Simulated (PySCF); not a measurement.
Gas-phase reaction: 2 SiHCl + SiCl4 = 3 SiCl2 + H2

Method: PySCF energies plus ideal-gas RRHO corrections (1 bar). † marks an energy on the PBE0/def2-TZVP geometry and frequencies. MP2 freezes the core. All species are closed-shell singlets. SiHCl: computed as isolated molecules; such fragments, hydroxides, amides, oligomers or adducts are transient or little studied in the gas. MP2 isn't extrapolated to the basis-set limit.

MP2/def2-TZVPP† gives ΔH°(298 K) = 58 kJ.

Question: What do M06-2X/def2-TZVP†, PBE0/def2-QZVP†, ωB97X-V/def2-TZVP† give?

Answer: M06-2X/def2-TZVP†: 32 kJ; PBE0/def2-QZVP†: 41 kJ; ωB97X-V/def2-TZVP†: 65 kJ. For scale, ΔH°(298 K) is 58 kJ at this level, 37 kJ at ωB97M-V/def2-TZVP†, and runs from -15 to 74 kJ over the 20 levels computed.
